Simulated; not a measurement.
Input for C3H7BO2, SMILES COB1CCO1, B3LYP-D3(BJ)/def2-SVP.

Input for the program:
```yaml
crystal:
  periodic: [false, false, false]
  atoms:
    - {symbol: C, position_ang: [2.39683907, 0.01430081, -0.12166984]}
    - {symbol: O, position_ang: [1.24428947, 0.08993059, 0.68318522]}
    - {symbol: B, position_ang: [0.00119055, 0.02286769, 0.20574298]}
    - {symbol: C, position_ang: [-0.78273918, -0.14036207, -1.18212299]}
    - {symbol: C, position_ang: [-1.97500736, -0.04594149, -0.21189511]}
    - {symbol: O, position_ang: [-1.15466650, 0.09258862, 0.95668852]}
    - {symbol: H, position_ang: [3.00303652, -0.82774383, 0.21957335]}
    - {symbol: H, position_ang: [2.14765593, -0.12083672, -1.17696615]}
    - {symbol: H, position_ang: [2.96784779, 0.93738925, 0.00114403]}
    - {symbol: H, position_ang: [-0.72760579, -1.08723194, -1.71308049]}
    - {symbol: H, position_ang: [-0.74747541, 0.66736301, -1.90858647]}
    - {symbol: H, position_ang: [-2.61027861, 0.83295221, -0.33628553]}
    - {symbol: H, position_ang: [-2.59067206, -0.94436757, -0.13937574]}
basis:
  gaussian:
    orbitals: def2-SVP
hamiltonian:
  xc: b3lyp
  dispersion: d3bj
relax: {f_tol: 0.002, max_steps: 200}
```

Program output:

```
WARN dft: RAYON_NUM_THREADS=1 ignored (pool sized by the plan → 1); use --threads N
Functional definition: B3LYP
integrals: 0.08 GiB planned
1330 factors; integrals over basis functions are off by at most 4.2e-4 eV
mean field: 0.52 GiB planned
mean field evaluation 1: about -7982.5370 eV, gradient 6.4e1 eV
mean field evaluation 2: about -7977.5326 eV, gradient 8.2e1 eV
mean field evaluation 4: about -7991.3297 eV, gradient 3.5e0 eV
mean field evaluation 8: about -7991.4030 eV, gradient 7.5e-2 eV
mean field evaluation 16: about -7991.4030 eV, gradient 3.3e-5 eV
mean field -7991.40298437 eV, -293.6786429080 hartree, gradient 3.3e-5 eV, S^2 0.000000; 0 other end points of the search recorded, 0 dependent functions left out
the calculation of the forces begins
reference -7991.40322928 eV, -293.6786519085 hartree; 23, 23 occupied and 96, 96 virtual orbitals, 1330 factors
relax step   1: F+E_penalty+E_count = -7991.79289399 eV  Δ(F+E_penalty+E_count) = +0.000e0 eV  max|allowed force component| = 7.388e-1 eV/Å  Δτ_max = 0.0000 Å  (26 SCF iters, accepted)
these checks for a lower state are left out or cut short: starts, cluster_reference, orbital_swaps, neighbouring_geometries, increment
integrals: 0.08 GiB planned
1330 factors; integrals over basis functions are off by at most 4.3e-4 eV
mean field: 0.52 GiB planned
mean field -7991.43938574 eV, -293.6799806338 hartree, gradient 6.6e-6 eV, S^2 0.000000; 0 other end points of the search recorded, 0 dependent functions left out
the calculation of the forces begins
reference -7991.43963100 eV, -293.6799896470 hartree; 23, 23 occupied and 96, 96 virtual orbitals, 1330 factors
relax step   2: F+E_penalty+E_count = -7991.82923000 eV  Δ(F+E_penalty+E_count) = -3.634e-2 eV  max|allowed force component| = 3.567e-1 eV/Å  Δτ_max = 0.0411 Å  (31 SCF iters, accepted)
these checks for a lower state are left out or cut short: starts, cluster_reference, orbital_swaps, neighbouring_geometries, increment
integrals: 0.08 GiB planned
1330 factors; integrals over basis functions are off by at most 4.4e-4 eV
mean field: 0.52 GiB planned
mean field -7991.44386400 eV, -293.6801452066 hartree, gradient 6.7e-6 eV, S^2 0.000000; 0 other end points of the search recorded, 0 dependent functions left out
the calculation of the forces begins
reference -7991.44410922 eV, -293.6801542183 hartree; 23, 23 occupied and 96, 96 virtual orbitals, 1330 factors
relax step   3: F+E_penalty+E_count = -7991.83407670 eV  Δ(F+E_penalty+E_count) = -4.847e-3 eV  max|allowed force component| = 1.131e-1 eV/Å  Δτ_max = 0.0168 Å  (30 SCF iters, accepted)
these checks for a lower state are left out or cut short: starts, cluster_reference, orbital_swaps, neighbouring_geometries, increment
integrals: 0.08 GiB planned
1330 factors; integrals over basis functions are off by at most 4.4e-4 eV
mean field: 0.52 GiB planned
mean field evaluation 32: about -7991.3943 eV, gradient 4.1e-3 eV
mean field -7991.44316750 eV, -293.6801196108 hartree, gradient 6.7e-6 eV, S^2 0.000000; 0 other end points of the search recorded, 0 dependent functions left out
the calculation of the forces begins
reference -7991.44341248 eV, -293.6801286137 hartree; 23, 23 occupied and 96, 96 virtual orbitals, 1330 factors
relax step   4: F+E_penalty+E_count = -7991.83457738 eV  Δ(F+E_penalty+E_count) = -5.007e-4 eV  max|allowed force component| = 7.661e-2 eV/Å  Δτ_max = 0.0275 Å  (30 SCF iters, accepted)
these checks for a lower state are left out or cut short: starts, cluster_reference, orbital_swaps, neighbouring_geometries, increment
integrals: 0.08 GiB planned
1330 factors; integrals over basis functions are off by at most 4.4e-4 eV
mean field: 0.52 GiB planned
mean field -7991.44369810 eV, -293.6801391099 hartree, gradient 1.6e-5 eV, S^2 0.000000; 0 other end points of the search recorded, 0 dependent functions left out
the calculation of the forces begins
reference -7991.44394316 eV, -293.6801481160 hartree; 23, 23 occupied and 96, 96 virtual orbitals, 1330 factors
relax step   5: F+E_penalty+E_count = -7991.83480348 eV  Δ(F+E_penalty+E_count) = -2.261e-4 eV  max|allowed force component| = 1.104e-2 eV/Å  Δτ_max = 0.0086 Å  (24 SCF iters, accepted)
these checks for a lower state are left out or cut short: starts, cluster_reference, orbital_swaps, neighbouring_geometries, increment
integrals: 0.08 GiB planned
1330 factors; integrals over basis functions are off by at most 4.4e-4 eV
mean field: 0.52 GiB planned
mean field -7991.44372849 eV, -293.6801402267 hartree, gradient 4.9e-5 eV, S^2 0.000000; 0 other end points of the search recorded, 0 dependent functions left out
the calculation of the forces begins
reference -7991.44397355 eV, -293.6801492328 hartree; 23, 23 occupied and 96, 96 virtual orbitals, 1330 factors
relax step   6: F+E_penalty+E_count = -7991.83481430 eV  Δ(F+E_penalty+E_count) = -1.082e-5 eV  max|allowed force component| = 2.663e-3 eV/Å  Δτ_max = 0.0019 Å  (20 SCF iters, accepted)
these checks for a lower state are left out or cut short: starts, cluster_reference, orbital_swaps, neighbouring_geometries, increment
integrals: 0.08 GiB planned
1330 factors; integrals over basis functions are off by at most 4.4e-4 eV
mean field: 0.52 GiB planned
mean field -7991.44373364 eV, -293.6801404162 hartree, gradient 2.7e-5 eV, S^2 0.000000; 0 other end points of the search recorded, 0 dependent functions left out
the calculation of the forces begins
reference -7991.44397871 eV, -293.6801494224 hartree; 23, 23 occupied and 96, 96 virtual orbitals, 1330 factors
relax step   7: F+E_penalty+E_count = -7991.83481496 eV  Δ(F+E_penalty+E_count) = -6.549e-7 eV  max|allowed force component| = 1.334e-3 eV/Å  Δτ_max = 0.0008 Å  (19 SCF iters, accepted)
integrals: 0.08 GiB planned
1330 factors; integrals over basis functions are off by at most 4.4e-4 eV
mean field: 0.52 GiB planned
mean field evaluation 64: about -7991.4437 eV, gradient 1.9e-3 eV
mean field -7991.44373364 eV, -293.6801404162 hartree, gradient 2.7e-5 eV, S^2 0.000000; 1 other end points of the search recorded, 0 dependent functions left out
the calculation of the forces begins
reference -7991.44397871 eV, -293.6801494224 hartree; 23, 23 occupied and 96, 96 virtual orbitals, 1330 factors
Total energy: -7991.83506003 eV, -293.6945213956 hartree
Atom 0 at     2.369678     0.014125    -0.127720 Å, force     0.000027    -0.000221    -0.000431 eV/Å
Atom 1 at     1.234887     0.094220     0.707630 Å, force    -0.000733     0.000422     0.000220 eV/Å
Atom 2 at    -0.018561     0.025781     0.227183 Å, force     0.000463     0.000044     0.000790 eV/Å
Atom 3 at    -0.767184    -0.140509    -1.172814 Å, force     0.000291    -0.000336     0.000276 eV/Å
Atom 4 at    -1.975888    -0.046433    -0.214126 Å, force    -0.000518     0.000347     0.000356 eV/Å
Atom 5 at    -1.161292     0.098207     0.986774 Å, force     0.000331    -0.000206    -0.001334 eV/Å
Atom 6 at     2.995642    -0.838516     0.181448 Å, force     0.000050    -0.000089    -0.000137 eV/Å
Atom 7 at     2.095221    -0.115307    -1.188343 Å, force     0.000126     0.000137    -0.000091 eV/Å
Atom 8 at     2.967485     0.934538    -0.027736 Å, force     0.000059    -0.000076     0.000180 eV/Å
Atom 9 at    -0.661717    -1.100874    -1.698426 Å, force     0.000158    -0.000202    -0.000013 eV/Å
Atom 10 at    -0.682146     0.681036    -1.899121 Å, force    -0.000016     0.000206     0.000022 eV/Å
Atom 11 at    -2.622105     0.835720    -0.349839 Å, force    -0.000185     0.000091     0.000112 eV/Å
Atom 12 at    -2.601607    -0.951080    -0.148558 Å, force    -0.000051    -0.000118     0.000050 eV/Å
Dipole moment:     0.160338    -0.059652    -0.548219 e Å
```

The run converged.

Cost: roughly 60 core-seconds.
